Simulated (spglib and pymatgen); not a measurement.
Simulated powder pattern, Cu Kα1, λ = 1.54056 Å (kinematic, ideal powder, no thermal factors, no anomalous dispersion; the 14 strongest lines at most, above 1 %, up to 2θ = 90°):

```
2θ (°)  I/Imax (%)
------  ----------
14.60           87
20.70           38
29.41           47
29.44           41
29.45           88
36.32           35
42.03           56
42.06          100
42.09           98
42.11           52
42.14           54
42.22           65
47.34           36
61.12           42
```

### Question
To which candidate does the pattern belong?
(A) ErFeRu, Imma (No. 74), a = 5.1449 Å, b = 5.3593 Å, c = 7.3254 Å, α = β = γ = 90.00°
(B) Er(FeGe)2, I4/mmm (No. 139), a = b = 3.8853 Å, c = 10.8375 Å, α = β = γ = 90.00°
(C) Er3(FeGe)4, Immm (No. 71), a = 4.1796 Å, b = 6.7128 Å, c = 13.4965 Å, α = β = γ = 90.00°
(D) Er(AlFe)6, Immm (No. 71), a = 4.9561 Å, b = 8.5550 Å, c = 8.5911 Å, α = β = γ = 90.00°

### Answer
D, Er(AlFe)6, Immm (No. 71), a = 4.9561 Å, b = 8.5550 Å, c = 8.5911 Å, α = β = γ = 90.00°

Other candidates: Er(FeGe)2, DFT-relaxed, Materials Project mp-5451; ErFeRu, DFT-relaxed, Materials Project mp-1225543; Er3(FeGe)4, DFT-relaxed, Materials Project mp-1103481.

Coordinates from mp-1225092 of the Materials Project (computed, not measured). Worked out with spglib and pymatgen to 0.01 Å.
